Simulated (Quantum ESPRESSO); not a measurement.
## Ca in SrHI: quadrupolar couplings

Host, cell and atoms relaxed with PBE and no dispersion term (field gradients by the PAW reconstruction of the field gradient on a scalar-relativistic PBE ground state (a modified build of Quantum ESPRESSO, JTH datasets), 30 Ha, k-mesh 5×5×3 through Γ):

```json
[
 {"site": "Sr (atoms 1, 2)", "site symmetry": "4mm", "Vzz (a.u.)": "0.322", "η_Q": "0.00", "∣C_Q∣ (MHz)": "23.1 (⁸⁷Sr)"},
 {"site": "H (atoms 3, 4)", "site symmetry": "-4m2", "Vzz (a.u.)": "under 0.02", "η_Q": "–", "∣C_Q∣ (MHz)": "under 0.013 (²H)"},
 {"site": "I (atoms 5, 6)", "site symmetry": "4mm", "Vzz (a.u.)": "-0.312", "η_Q": "0.00", "∣C_Q∣ (MHz)": "51.0 (¹²⁷I)"}
]
```

Its cell: a = b = 4.275 Å, c = 9.900 Å, α = β = γ = 90.00°.

Changed cell (atom 1 is the new one; 30 Ha, k-mesh 5×5×3 through Γ):

```
CELL_PARAMETERS angstrom
      4.14269     0.00000     0.00000
      0.00000     4.14269     0.00000
      0.00000     0.00000     9.89328
ATOMIC_POSITIONS crystal
  Ca 0.00000 0.50000 0.12861
  Sr 0.50000 0.00000 0.87001
  H  0.50000 0.50000 0.00693
  H  0.00000 0.00000 0.00693
  I  0.00000 0.50000 0.70205
  I  0.50000 0.00000 0.28548
```
The cell was made here from a computed Materials Project entry: one of 2 Sr replaced by Ca, cell and atoms relaxed (PBE without dispersion, pw.x of Quantum ESPRESSO, symmetry kept). The parent is SrHI in P4/nmm; whether this form has been observed was not checked. The swapped cell is a model, not a known phase. Stability against distortions was not tested. The layers lie 4.1 Å apart; this gap hangs on dispersion, and neither it nor the stacking was checked against the measured crystal.

Quadrupole moments taken as inputs (sizes, barn, from the tables of PySCF and pymatgen): ⁸⁷Sr 0.305, ²H 0.00286, ¹²⁷I 0.696, ⁴³Ca 0.0408.

Convention: |Vzz| is the largest principal value, η_Q = (Vxx − Vyy)/Vzz, |C_Q| = |eQVzz/h|. Cores are frozen. Ca, Sr, I had no test against all-electron runs. Spin–orbit coupling is left out, a limit on I.

What do the sites of the changed cell show?


| site | distance to atom 1 (Å) | Vzz (a.u.) | η_Q | ∣C_Q∣ (MHz) |
|---|---|---|---|---|
| Ca (atom 1) | – | 0.160 | 0.00 | 1.54 |
| Sr (atom 2) | 3.89 | 0.256 | 0.00 | 18.4 |
| H (atoms 3, 4) | 2.40 | under 0.02 | – | under 0.013 |
| I1 (atom 5) | 4.22 | 0.058 | 0.00 | 9.49 |
| I2 (atom 6) | 3.32 | -0.472 | 0.00 | 77.1 |
The swap repeats in every cell, so this is an ordered compound and not a dilute impurity.
